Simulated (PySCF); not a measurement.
Gas-phase reaction: AgF ⇌ Ag + F

Energies from PySCF (xtb for GFN2), thermal terms from the rigid-rotor harmonic-oscillator model, ideal gas at 1 bar. † marks an energy on the PBE0/def2-TZVP geometry and frequencies; other levels use their own. MP2 and CCSD(T) freeze the core. Open shells (unrestricted): Ag (multiplicity 2), F (multiplicity 2, electronic degeneracy 6); the rest are closed-shell singlets. GFN2 has no spin-polarisation term. Spin-orbit splitting is ignored; it lowers the true energy and changes the entropy of F. B3LYP is the form with VWN-RPA correlation. Ag: scalar-relativistic def2 core potential, no spin-orbit coupling. MP2 isn't extrapolated to the basis-set limit; its ΔH°(298 K) is 307.5 kJ in def2-SVP and 334.0 kJ in def2-TZVPP. CCSD(T) isn't extrapolated to the basis-set limit; its ΔH°(298 K) is 288.8 kJ in def2-SVP and 312.1 kJ in def2-TZVPP. The harmonic model lacks anharmonicity and excited electronic states, which grow with temperature; levels with a mode under 35 cm⁻¹ are left out. Warning, large T1 diagnostic: AgF (CCSD(T)/def2-TZVPP†).

```csv
level,"ΔE electronic, kJ","ΔH°(298 K), kJ","ΔS°(298 K), J/K","ΔG°(1400 K), kJ"
B3LYP/def2-TZVP†,309,310,98,167
CCSD(T)/def2-TZVPP†,312,312,98,169
GFN2-xTB,503,503,97,362
HF/def2-TZVP†,156,156,98,13
MP2/def2-TZVPP†,334,334,98,191
PBE/def2-TZVP†,341,341,98,199
PBE0/def2-SVP†,302,302,98,160
r2SCAN/def2-TZVP†,325,325,98,182
LDA/def2-TZVP†,410,410,98,267
ωB97X-V/def2-TZVP†,335,335,98,192
```
ΔH° is lowest at HF/def2-TZVP† and highest at GFN2-xTB. No reference value is set beside these.
